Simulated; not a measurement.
# Na2Pt (built on the sites of a database entry of Cs2Pt): following an unstable mode

Aim: this structure of Na2Pt (built on the sites of a database entry of Cs2Pt) is to be tested for unstable modes, and one is followed downhill.

Method: DFT PBEsol, scalar-relativistic, plane waves, PAW.

The structure was built from a prototype and need not be the compound's stable phase.

### Step 1. Set-up

The structure is hexagonal, space group P6_3/mmc (No. 194). Conventional cell: a = 4.870 Å, b = 4.870 Å, c = 5.994 Å, α = 90.00°, β = 90.00°, γ = 120.00°. Nearest to Na lie 5 Pt at 2.81 to 3.00 Å and 6 Na at 3.19 Å. Na has 8 Na at 3.00 to 3.19 Å and 6 Pt at 3.19 Å nearest. Nearest to Pt lie 11 Na at 2.81 to 3.19 Å. Farther neighbours are not listed.

Structure file:

```cif
data_structure
_symmetry_space_group_name_H-M 'P 1'
_symmetry_Int_Tables_number 1
_cell_length_a 4.8696
_cell_length_b 4.8696
_cell_length_c 5.9942
_cell_angle_alpha 90.000
_cell_angle_beta 90.000
_cell_angle_gamma 120.000
_cell_volume 123.10
loop_
_atom_site_label
_atom_site_type_symbol
_atom_site_fract_x
_atom_site_fract_y
_atom_site_fract_z
_atom_site_occupancy
Na1 Na 0.66667 0.33333 0.25000 1
Na2 Na 0.33333 0.66667 0.75000 1
Na3 Na 0.00000 0.00000 0.00000 1
Na4 Na 0.00000 0.00000 0.50000 1
Pt5 Pt 0.66667 0.33333 0.75000 1
Pt6 Pt 0.33333 0.66667 0.25000 1
```

### Step 2. The dispersion

The cell comes from relaxations at this level that are not shown. Stability and thermal properties need the whole zone. Linear response on a 3×3×2 q mesh gives force constants as far as a supercell of that size would.

The input, input.yaml:

```yaml
crystal:
  lattice:
    - [4.8696185017, 0.0, 0.0]
    - [-2.4348092508, 4.2172133292, 0.0]
    - [0.0, 0.0, 5.9942405112]
  atoms:
    - { symbol: Na, position: [0.6666666667, 0.3333333333, 0.25] }
    - { symbol: Na, position: [0.3333333333, 0.6666666667, 0.75] }
    - { symbol: Na, position: [0.0, 0.0, 0.0] }
    - { symbol: Na, position: [0.0, 0.0, 0.5] }
    - { symbol: Pt, position: [0.6666666667, 0.3333333333, 0.75] }
    - { symbol: Pt, position: [0.3333333333, 0.6666666667, 0.25] }
kpoints:
  mp_grid: { grid: [9, 9, 6] }
hamiltonian:
  xc: pbesol
scf:
  occupations: { method: methfessel_paxton, width: 0.2 }
output:
  eigenvalues: true
phonons:
  method: dfpt
  qmesh: [3, 3, 2]
  temperatures: { t_max: 1000, t_step: 50 }
  qpath:
    path:
      - [[0.0, 0.0, 0.0], [0.5, 0.0, 0.0], [0.33333333, 0.33333333, 0.0], [0.0, 0.0, 0.0], [0.0, 0.0, 0.5], [0.5, 0.0, 0.5], [0.33333333, 0.33333333, 0.5], [0.0, 0.0, 0.5]]
      - [[0.5, 0.0, 0.5], [0.5, 0.0, 0.0]]
      - [[0.33333333, 0.33333333, 0.5], [0.33333333, 0.33333333, 0.0]]
    npoints: 10
```

Command:

```bash
$ dft run input.yaml --threads 8 --pin off --max-ram 14336MiB --backend cpu --events-out ev --progress --plain --runs-dir out
```

Numbers of over 12 decimals in the logs are rounded to 6 here.

Log:

```text
Warning: phonons: the dynamical matrix that this run interpolates holds no multipole term above the dipole-dipole one, and a site of this crystal is no centre of inversion, so its interpolated transverse optical and acoustic branches and sound speeds can stay off near Gamma, and the density of states and the thermodynamics with them. What a run solves at a wave vector of phonons.qpoints, Gamma apart, where the deck admits one, is free of this, and under fd what a larger phonons.supercell samples
Engine: dft, aarch64-unknown-linux-gnu
Pseudopotentials: kind: paw
Pseudopotential: Na, paw, valence charge 9, recommended cutoff 420 eV (normal), Na.paw
Pseudopotential: Pt, paw, valence charge 18, recommended cutoff 420 eV (normal), Pt.paw
Functional definition: PBEsol
  exchange = pbesol_x
  correlation = pbesol_c
Crystal: 6 atoms, lattice volume = 123.099 Å³
Basis set: ecut = 420 eV, 2415 PW (Γ), exchange–correlation on 72×72×96 points (8 copies of the dense FFT grid, shifted against one another)
Bands: 44, of which v1, the nominal top of the filled ones, is band 36 counted from 1 (35 counted from 0)
Symmetry: 24 space group operations
k-points: 48 of 486
Non-local potential: Na, projectors of the file, l = 0: 3, l = 1: 2, l = 2: 1
Non-local potential: Pt, projectors of the file, l = 0: 3, l = 1: 2, l = 2: 2, l = 3: 1
PAW form: soft (Blöchl's): semilocal exchange-correlation on the pseudo side does not see the compensation charge
PAW frozen core: Na, regenerated for the run's functional, and the local potential with it (the file was generated under x = pbe(κ = 0.804, μ = 0.219515), c = pbe(β = 0.066725))
PAW frozen core: Pt, regenerated for the run's functional, and the local potential with it (the file was generated under x = pbe(κ = 0.804, μ = 0.219515), c = pbe(β = 0.066725))
PAW one-centre angular grid: Na, 110 points (default); XC on 64 Gauss nodes
PAW one-centre angular grid: Pt, 590 points (default); XC on 64 Gauss nodes
Initial density: superposition of atomic densities (neutral atoms: chi_scale 0, normalization atom), corrected by the library's trained network
Initial wavefunctions: pseudopotential atomic-orbital guess
Functional: x = pbesol(κ = 0.804, μ = 0.123457), c = pbesol(β = 0.046)
SCF iter   1: F=—  HF=-30670.277345 eV  |F-HF|=—  |Δ(HF+E_count)|=         —  Δρ=4.72e-3  dr2=2.84e-2  ethr=1.77e-3  ⟨swp⟩=6.0  Hψ=6857  notcnv=0
preconditioner: auto → Kerker (q_TF=auto, 2.495 Å⁻¹)  [metal: Δε(μ)=0.095 eV  Ē_g=5.933 eV  σ=0.200 eV  W_gap=0.37  n_scr=22 (ndim 8)  ℏωp=16.4 eV  f_vac=0.000  D(μ)=0.24/eV (n_scr^D=0)]
SCF iter   2: F=—  HF=-30670.272669 eV  |F-HF|=—  |Δ(HF+E_count)|=   4.68e-3  S|Δr|=    0.00e0  Δρ=1.85e-3  dr2=3.18e-3  ethr=3.95e-5  ⟨swp⟩=3.0  Hψ=4118  notcnv=0
SCF iter   3: F=—  HF=-30670.272120 eV  |F-HF|=—  |Δ(HF+E_count)|=   5.50e-4  S|Δr|=    0.00e0  Δρ=7.95e-4  dr2=1.10e-3  ethr=4.42e-6  ⟨swp⟩=1.0  Hψ=1987  notcnv=0
SCF iter   4: F=—  HF=-30670.271923 eV  |F-HF|=—  |Δ(HF+E_count)|=   1.97e-4  S|Δr|=    0.00e0  Δρ=2.58e-4  dr2=1.46e-4  ethr=1.53e-6  ⟨swp⟩=1.9  Hψ=2087  notcnv=0
SCF iter   5: F=—  HF=-30670.271893 eV  |F-HF|=—  |Δ(HF+E_count)|=   2.93e-5  S|Δr|=    0.00e0  Δρ=1.22e-4  dr2=2.43e-5  ethr=2.03e-7  ⟨swp⟩=2.9  Hψ=3767  notcnv=0
SCF iter   6: F=—  HF=-30670.271891 eV  |F-HF|=—  |Δ(HF+E_count)|=   2.17e-6  S|Δr|=    0.00e0  Δρ=3.17e-5  dr2=2.10e-6  ethr=3.37e-8  ⟨swp⟩=2.0  Hψ=2203  notcnv=0
SCF iter   7: F=—  HF=-30670.271897 eV  |F-HF|=—  |Δ(HF+E_count)|=   6.23e-6  S|Δr|=    0.00e0  Δρ=1.38e-5  dr2=3.97e-7  ethr=2.92e-9  ⟨swp⟩=2.8  Hψ=3606  notcnv=0
SCF iter   8: F=—  HF=-30670.271897 eV  |F-HF|=—  |Δ(HF+E_count)|=   1.29e-7  S|Δr|=    0.00e0  Δρ=6.40e-6  dr2=6.21e-8  ethr=5.51e-10  ⟨swp⟩=2.0  Hψ=3245  notcnv=0
SCF iter   9: F=—  HF=-30670.271897 eV  |F-HF|=—  |Δ(HF+E_count)|=   2.02e-8  S|Δr|=    0.00e0  Δρ=2.49e-6  dr2=1.28e-8  ethr=8.62e-11  ⟨swp⟩=2.0  Hψ=3603  notcnv=0
SCF iter  10: F=—  HF=-30670.271897 eV  |F-HF|=—  |Δ(HF+E_count)|=   1.62e-9  S|Δr|=    0.00e0  Δρ=1.03e-6  dr2=1.52e-9  ethr=1.78e-11  ⟨swp⟩=2.0  Hψ=2541  notcnv=0
SCF iter  11: F=—  HF=-30670.271897 eV  |F-HF|=—  |Δ(HF+E_count)|=  2.91e-10  S|Δr|=    0.00e0  Δρ=2.71e-7  dr2=1.40e-10  ethr=2.11e-12  ⟨swp⟩=2.8  Hψ=3890  notcnv=0
SCF iter  12: F=—  HF=-30670.271897 eV  |F-HF|=—  |Δ(HF+E_count)|=  1.82e-11  S|Δr|=    0.00e0  Δρ=8.84e-8  dr2=1.20e-11  ethr=1.00e-12  ⟨swp⟩=1.0  Hψ=1987  notcnv=0
SCF iter  13: F=-30670.271897 eV  HF=-30670.271897 eV  |F-HF|=3.64e-12  |Δ(HF+E_count)|=  7.28e-12  S|Δr|=    0.00e0  Δρ=2.31e-8  dr2=6.15e-13  ethr=1.00e-12  ⟨swp⟩=9.5  Hψ=9574  notcnv=0
SCF 1 converged in 13 iterations: F = -30670.271897 eV  dr2 = 6.15e-13
  greatest PAW one-centre occupation: 1.000 electrons in one spin orbital (limit 2), on the Pt atom at site 5 (counted from 0), in its partial waves of l = 0
Initial density: read from a saved state, or passed on in memory by an earlier SCF of this step, an earlier step, the calling program or the single point that the run made first
iter 1 solved again at ethr=7.53e-8 eV; its pass at ethr=3.10e-3 eV (dr2=5.42e-5 eV) is discarded
SCF iter   1: F=—  HF=-30670.271898 eV  |F-HF|=—  |Δ(HF+E_count)|=         —  Δρ=5.48e-7  dr2=1.35e-10  ethr=7.53e-8  ⟨swp⟩=3.0  Hψ=11968  notcnv=0
eigensolver tolerance schedule: the retry pair's looser diagonalisation over-reported the residual by 401865.61 of it (diagonalisation noise at an unbounded share of the residual, at the tolerance the schedule requests for it); recorded, not acted on — ethr = c·dr2/N_el stays at c = 1.0e-1
preconditioner: auto → Kerker (q_TF=auto, 2.495 Å⁻¹)  [metal: Δε(μ)=0.097 eV  Ē_g=5.891 eV  σ=0.200 eV  W_gap=0.40  n_scr=22 (ndim 8)  ℏωp=16.4 eV  f_vac=0.000  D(μ)=0.23/eV (n_scr^D=0)]
SCF iter   2: F=—  HF=-30670.271897 eV  |F-HF|=—  |Δ(HF+E_count)|=   6.69e-7  S|Δr|=    0.00e0  Δρ=3.85e-7  dr2=6.38e-11  ethr=1.00e-12  ⟨swp⟩=3.0  Hψ=4709  notcnv=0
SCF iter   3: F=—  HF=-30670.271897 eV  |F-HF|=—  |Δ(HF+E_count)|=  4.37e-11  S|Δr|=    0.00e0  Δρ=2.14e-7  dr2=1.97e-11  ethr=1.00e-12  ⟨swp⟩=1.0  Hψ=2112  notcnv=0
SCF iter   4: F=-30670.271897 eV  HF=-30670.271897 eV  |F-HF|=0.00e0  |Δ(HF+E_count)|=  2.18e-11  S|Δr|=    0.00e0  Δρ=8.33e-8  dr2=3.13e-12  ethr=1.00e-12  ⟨swp⟩=4.4  Hψ=5190  notcnv=0
SCF 2 converged in 4 iterations: F = -30670.271897 eV  dr2 = 3.13e-12
phonons: the bands overlap, so this run is a metal and interpolates without the dipole-dipole term. If the crystal is really an insulator or semiconductor, its LO-TO splitting is missing
NSCF: frozen V_eff on 48 k-points
NSCF: frozen V_eff on 140 k-points
DFPT response loops at q = (0, 0, 0) (fractional): preconditioner auto → Kerker (q_TF=auto, 2.495 Å⁻¹) (partly filled bands, converged f_vac=0.000); β = 1.00, the filter's whole step (`scf.mixing.beta` (0.50) is not read by the response loops under this deck's `scf.mixing.preconditioner`; to damp them name `kerker` or `kerker_dos`, under which they read `scf.mixing.beta`, and type it under 1.00, their step now; both keys bind the ground state too); Broyden in place of MSR1
NSCF: frozen V_eff on 280 k-points
DFPT response loops at q = (0, 0, -0.5) (fractional): mixed as the last ones told, above
NSCF: frozen V_eff on 540 k-points
DFPT response loops at q = (0, 0.333333, 0) (fractional): mixed as the last ones told, above
NSCF: frozen V_eff on 540 k-points
DFPT response loops at q = (0, 0.333333, -0.5) (fractional): mixed as the last ones told, above
NSCF: frozen V_eff on 504 k-points
DFPT response loops at q = (0.333333, 0.333333, 0) (fractional): mixed as the last ones told, above
NSCF: frozen V_eff on 504 k-points
DFPT response loops at q = (0.333333, 0.333333, -0.5) (fractional): mixed as the last ones told, above
SCF converged after 13 iterations
Stability not checked: this state was not tested for a lower state beside it, because cold or Methfessel-Paxton smearing, or corrected tetrahedra, fill the levels in a way that the test cannot read (fill_not_monotonic; see scf.lower_state_search)
Free energy (F): -30670.271897 eV
Harris-Foulkes:  -30670.271897 eV  (|F-HF|=3.64e-12)
Internal energy: -30670.279719 eV  (E = F + TS)
E sigma→0 (E₀):  -30670.273853 eV
Entropy (-TS):   0.007822 eV (1.304 meV/atom)
Fermi energy:    7.217789 eV
--- Per-component energies (eV) ---
  E_band       = -1462.901180
  E_kinetic    = 1769.329268
  E_local      = -9464.912319  (includes V_loc(G=0)·N_el)
  E_nonlocal   = 875.943865
  E_hartree    = 3451.659442
  E_xc         = -673.274286
  E_vxc        = -801.953338  (∫ρ·V_xc dr)
  E_paw        = -19649.885720  (= ΣΔE_a)
  E_vpaw       = -744.627865  (= ΣTr[D̂ρ^β])
  E_aug_tail   = 0.000277  (compensation charges beyond the density's cutoff)
  E_ewald      = -6979.932984
  E_core_change = 0.792737  (= ΣΔE_core)
  E_smearing   = 0.007822  (= −TS)
  E_closure    = -0.000000  (closes the sum)
  Σ components = -30670.271897   (vs F -30670.271897, Δ=0.00e0)
--- Band table (eV; the first three rows and the last of 48) ---
  k-point 0: bands = [... 32 lower, 6.2707, 6.5875, 6.5875, 7.3084, 7.9159, 11.4010, 11.4010, 12.6474, ... 4 higher]
  k-point 1: bands = [... 32 lower, 6.2565, 6.5701, 6.5935, 6.5935, 9.0280, 11.4893, 11.4893, 12.5874, ... 4 higher]
  k-point 2: bands = [... 32 lower, 6.3120, 6.3120, 6.5688, 6.5688, 10.5872, 11.7369, 11.7369, 12.3940, ... 4 higher]
  k-point 47: bands = [... 32 lower, 6.2570, 6.2570, 6.9545, 6.9545, 8.1053, 8.1053, 8.8835, 8.8835, ... 4 higher]
--- Phonons (Γ-DFPT): 6 representative perturbations + reference (Σ response iterations 20) ---
  ASR residual: 3.009e-5 → 0.000e0 eV/Å²; symmetrization residual: 6.278e-6 eV/Å²
  ASR residual per site (eV/Å²): 3.01e-5 3.01e-5 1.70e-5 1.70e-5 1.74e-5 1.74e-5
  Γ frequencies (cm⁻¹): -36.96 0.00 0.00 0.00 40.10 40.10 106.53 122.47 122.47 129.03 129.03 155.39 157.37 211.54 211.54 225.05 225.05 230.19
--- Phonons (arbitrary-q DFPT): 6 irreducible q on the 3×3×2 mesh ---
  q = [0.0000, 0.0000, 0.0000] (star 1, of the zone-centre solve; hermiticity 3.47e-6, symmetrization 3.50e-10): -36.96 0.00 0.00 0.00 40.10 40.10 106.53 122.47 122.47 129.03 129.03 155.39 157.37 211.54 211.54 225.05 225.05 230.19
  q = [0.0000, 0.0000, -0.5000] (star 1, 6 solved perturbations in 498 linear systems a pass and spin channel, the states on 140 of 486 k-point pairs; hermiticity 2.33e-6, symmetrization 5.60e-9): 26.90 26.90 26.90 26.90 45.90 45.90 126.97 126.97 126.97 126.97 150.21 150.21 184.09 184.09 219.77 219.77 219.77 219.77
  q = [0.0000, 0.3333, 0.0000] (star 6, 9 solved perturbations in 1890 linear systems a pass and spin channel, the states on 270 of 486 k-point pairs; hermiticity 2.33e-6, symmetrization 3.28e-10): -33.11 18.64 33.11 43.43 62.03 65.30 95.38 107.64 117.78 124.51 140.78 155.11 171.07 191.79 209.94 212.57 222.44 246.90
  q = [0.0000, 0.3333, -0.5000] (star 6, 9 solved perturbations in 1890 linear systems a pass and spin channel, the states on 270 of 486 k-point pairs; hermiticity 2.64e-6, symmetrization 2.97e-10): 39.91 39.91 43.56 43.56 62.85 62.85 108.01 108.01 119.87 119.87 161.38 161.38 174.11 174.11 217.05 217.05 224.98 224.98
  q = [0.3333, 0.3333, 0.0000] (star 2, 6 solved perturbations in 860 linear systems a pass and spin channel, the states on 252 of 486 k-point pairs; hermiticity 1.09e-6, symmetrization 2.74e-7): -16.18 -16.18 48.21 50.47 70.10 70.10 100.76 100.76 107.52 121.16 121.16 168.36 168.36 184.33 207.50 221.64 221.64 238.58
  q = [0.3333, 0.3333, -0.5000] (star 2, 6 solved perturbations in 860 linear systems a pass and spin channel, the states on 252 of 486 k-point pairs; hermiticity 1.87e-6, symmetrization 4.39e-7): 41.48 41.48 50.38 50.38 67.42 67.42 93.53 93.53 126.23 126.23 162.40 162.40 167.33 167.33 216.22 216.22 229.98 229.98
  sum rule: each row above includes the acoustic sum rule's correction from the zone centre's row sums; it moved no ω² by more than (0.60 cm⁻¹)²
  mesh force constants: q→R imaginary residual 0.00e0; ASR residual 3.009e-5 → 0.000e0 eV/Å²; symmetrization residual 4.885e-15 eV/Å²
  interpolated dispersion: 93 rows × 18 modes
  density of states and harmonic sums: on the 15×15×12 q-mesh, interpolated from the force constants of a 3×3×2 supercell (no non-analytic term)
  largest difference from the sums on the solved wave vectors: F 1.22e-1 eV, S 1.54e-4 and C_V 3.21e-5 eV/K
  zero-point energy: 0.139710 eV/cell   skipped modes (ω ≤ 0): 85, of them read as no rigid motion or as one in doubt: 82 (4.130e-1 modes/cell left out, lowest -36.96 cm⁻¹)   left out of the sums: 2.30e-2 of the cell's modes: C_V's classical limit lies that fraction below 3 k_B per atom; for a crystal, a wire or a layer, F and S can be off by more, and a phonons.interpolated_qmesh denser along its periods is the remedy for the sampling
```

The job ended after 9.3 min (8 threads of Arm Neoverse V2, shared host; peak memory 3.3 GiB; 72 min of CPU time).

In the SCF lines HF is the Harris–Foulkes energy and dr2 the Hartree energy of the density residual, in eV; the loop may stop once dr2 is under the threshold and the program's other checks hold. Hψ counts applications of the Hamiltonian.

Numbers from this step:

```yaml
volume_per_atom: 20.52 Å³
gap_on_the_k_mesh: 0 eV
sum_rule_residual_before_enforcement: 3.01e-5 eV/Å²
lowest_frequency_on_the_path: -36.96 cm⁻¹
point_group: 6/mmm
highest_frequency_on_the_path_or_at_a_solved_wavevector: 249.5 cm⁻¹
highest_optical_mode_at_the_zone_centre_no_lo_to_term: 230.2 cm⁻¹
lowest_optical_zone_centre_mode: -36.96 cm⁻¹
lowest_mode_on_the_q_mesh_acoustic_modes_at_gamma_apart: -36.96 cm⁻¹
```

Frequencies (cm⁻¹) solved at each irreducible wavevector; negative means imaginary. Frequencies by wavevector, by row:

```
q in reciprocal lattice units  star  mode 1  mode 2  mode 3  mode 4  mode 16  mode 17  mode 18
                        0 0 0     1     -37       0       0       0    225.1    225.1    230.2
                     0 0 -0.5     1    26.9    26.9    26.9    26.9    219.8    219.8    219.8
                   0 0.3333 0     6   -33.1    18.6    33.1    43.4    212.6    222.4    246.9
                0 0.3333 -0.5     6    39.9    39.9    43.6    43.6    217.1      225      225
              0.3333 0.3333 0     2   -16.2   -16.2    48.2    50.5    221.6    221.6    238.6
           0.3333 0.3333 -0.5     2    41.5    41.5    50.4    50.4    216.2      230      230
```

Interpolated from a 3×3×2 q mesh. Phonon branches along the path, in cm⁻¹:

```
    point  branch 1  branch 2  branch 3  branch 4  branch 15  branch 16  branch 17  branch 18
        Γ       -37         0         0         0        212        225        225        230
  halfway       -34        16        26        42        211        217        224        244
        M       -32        21        41        45        208        209        221        250
  halfway       -28        15        46        46        208        215        222        245
        K       -16       -16        48        50        208        222        222        239
  halfway       -33        16        33        41        213        217        221        244
        Γ       -37         0         0         0        212        225        225        230
  halfway        14        15        15        36        214        218        224        224
        A        27        27        27        27        220        220        220        220
  halfway        36        36        44        44        218        218        224        224
        L        42        42        44        44        216        216        226        226
  halfway        42        42        47        47        216        216        228        228
        H        42        42        50        50        216        216        230        230
  halfway        38        38        44        44        218        218        224        224
        A        27        27        27        27        220        220        220        220
jump to L        42        42        44        44        216        216        226        226
  halfway        20        33        42        44        211        214        220        242
        M       -32        21        41        45        208        209        221        250
jump to H        42        42        50        50        216        216        230        230
  halfway        26        26        49        50        209        226        226        231
        K       -16       -16        48        50        208        222        222        239
```

Symmetry leaves 6 wavevectors to solve. The lowest mode among them, the acoustic zeros apart, lies at Γ and is imaginary, 37.0i cm⁻¹, so the energy falls along it.

### Step 3. The mode frozen in, largest atomic shift 0 Å

The mode followed lies at Γ with frequency 37.0i cm⁻¹, the softest among the wavevectors solved. At small amplitude the distorted cell has space group no. 164 by a symmetry search on the positions. The undistorted cell that holds it gives the zero of energy on the same k mesh.

input.yaml, the sections that differ from step 2:

```yaml
output:
  forces: true
  stress: true
  eigenvalues: true
# crystal, kpoints, hamiltonian, scf: as in step 2
# phonons: removed
```

Log:

```text
[...]
Crystal: 6 atoms, lattice volume = 123.099 Å³
Basis set: ecut = 420 eV, 2415 PW (Γ), exchange–correlation on 72×72×90 points (8 copies of the dense FFT grid, shifted against one another)
Bands: 44, of which v1, the nominal top of the filled ones, is band 36 counted from 1 (35 counted from 0)
Symmetry: 24 space group operations
[...]
k-points: 48 of 486
[...]
k-point 0: bands = [... 32 lower, 6.2707, 6.5875, 6.5875, 7.3084, 7.9158, 11.4010, 11.4010, 12.6474, ... 4 higher]
  k-point 1: bands = [... 32 lower, 6.2565, 6.5700, 6.5935, 6.5935, 9.0280, 11.4893, 11.4893, 12.5874, ... 4 higher]
  k-point 2: bands = [... 32 lower, 6.3120, 6.3120, 6.5688, 6.5688, 10.5872, 11.7369, 11.7369, 12.3940, ... 4 higher]
  k-point 47: bands = [... 32 lower, 6.2570, 6.2570, 6.9545, 6.9545, 8.1053, 8.1053, 8.8836, 8.8836, ... 4 higher]
[key lines of the parts left out:]
SCF converged after 8 iterations
Free energy (F): -30670.271897 eV
Fermi energy:    7.217775 eV
P = ⅓ Tr σ = -0.0000 GPa (-0.000 kbar)
```

Run time: 1.9 s. Hardware: 8 threads; peak memory 0.62 GiB; 13 s of CPU time.

This step gave:

- pressure: -4.53e-5 GPa
- energy from the undistorted cell: 0 meV/atom

The run ends at a pressure of 0.00 GPa.

(Continued in part 2 of 3.)

[Logs are printed without paths, hosts, clocks, repeated set-up lines and the standing remarks that a program may print on its own settings, such as how far it seeks lower states.]

[Hosts, paths, dates, database ids (printed as entryN), source tags and the programs' standing remarks are cut or masked in the printed files.]
